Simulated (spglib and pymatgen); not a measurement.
## CuPd: one structure

```
CELL_PARAMETERS angstrom
      2.98042     0.00000     0.00000
      0.00000     2.98042     0.00000
      0.00000     0.00000     2.98042
ATOMIC_POSITIONS crystal
  Cu 0.00000 0.00000 0.00000
  Pd 0.50000 0.50000 0.50000
```

Question: Give it as an XYZ file.

Answer: 
```xyz
2
Lattice="2.9804 0.0000 0.0000 0.0000 2.9804 0.0000 0.0000 0.0000 2.9804" Properties=species:S:1:pos:R:3 pbc="T T T"
Cu     0.0000     0.0000     0.0000
Pd     1.4902     1.4902     1.4902
```

The structure is the DFT-relaxed one (GGA, GGA+U or r2SCAN) of Materials Project entry mp-1018029. (spglib and pymatgen; tolerance 0.01 Å.)
